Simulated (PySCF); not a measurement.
Precursor series Sc N(CH3)2-Br. All species are isolated molecules in the gas phase. One relaxed conformer stands for each flexible species; it need not be the lowest.

The numbers are results of TPSSh-D3(BJ)/def2-TZVP // PBE-D3(BJ)/def2-SVP run with PySCF, not measurements. 

| species | mean distance from the central atom to its bonded neighbours (Å) | LUMO (eV) | charge on the central atom (Mulliken) (e) | HOMO–LUMO gap (eV) |
|---|---|---|---|---|
| 0 of 3 N(CH3)2 replaced by Br ([Sc(N(CH3)2)3]) | 2.712 | -1.38 | 1.08 | 3.57 |
| 1 of 3 N(CH3)2 replaced by Br ([Sc(N(CH3)2)2(Br)]) | 2.465 | -1.94 | 1.05 | 3.70 |
| 2 of 3 N(CH3)2 replaced by Br ([Sc(N(CH3)2)(Br)2]) | 2.575 | -2.75 | 1.07 | 3.65 |
| 3 of 3 N(CH3)2 replaced by Br ([Sc(Br)3]) | 2.425 | -3.73 | 1.09 | 4.20 |
